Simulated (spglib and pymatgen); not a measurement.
# TmHfF$_{7}$: one structure

Space group P2₁ (No. 4); a = 5.916 Å, b = 5.605 Å, c = 8.069 Å, α = γ = 90.00°, β = 102.76°

| atom | site | symmetry | x | y | z |
|---|---|---|---|---|---|
| Tm | 2a | 1 | 0.3456 | 0.8017 | 0.3141 |
| Hf | 2a | 1 | 0.8127 | 0.2923 | 0.2257 |
| F | 2a | 1 | 0.4594 | 0.1052 | 0.4777 |
| F | 2a | 1 | 0.0741 | 0.0673 | 0.2309 |
| F | 2a | 1 | 0.0512 | 0.5490 | 0.2411 |
| F | 2a | 1 | 0.4564 | 0.0099 | 0.7889 |
| F | 2a | 1 | 0.2439 | 0.8021 | 0.0253 |
| F | 2a | 1 | 0.1327 | 0.7976 | 0.5222 |
| F | 2a | 1 | 0.3816 | 0.4985 | 0.7829 |

Which reflections appear in the electron diffraction pattern down [001]?

one of each Friedel pair, out to 0.71 1/Å (kinematic intensities, thin crystal, no double diffraction; above 0.5 % of the strongest):

| hkl | g (1/Å) | d (Å) | I (%) |
|---|---|---|---|
| 100 | 0.173 | 5.770 | 1.3 |
| 110 | 0.249 | 4.020 | 100 |
| 1 -1 0 | 0.249 | 4.020 | 100 |
| 200 | 0.347 | 2.885 | 6.8 |
| 020 | 0.357 | 2.803 | 35 |
| 220 | 0.497 | 2.010 | 35 |
| 2 -2 0 | 0.497 | 2.010 | 35 |
| 310 | 0.550 | 1.819 | 1.2 |
| 3 -1 0 | 0.550 | 1.819 | 1.2 |
| 130 | 0.563 | 1.777 | 40 |
| 1 -3 0 | 0.563 | 1.777 | 40 |
| 320 | 0.631 | 1.586 | 0.5 |
| 3 -2 0 | 0.631 | 1.586 | 0.5 |
| 400 | 0.693 | 1.442 | 2.9 |
| 040 | 0.714 | 1.401 | 47 |

The structure is the DFT-relaxed one (GGA, GGA+U or r2SCAN) of Materials Project entry mp-1207968. Analysis: spglib and pymatgen, 0.01 Å.
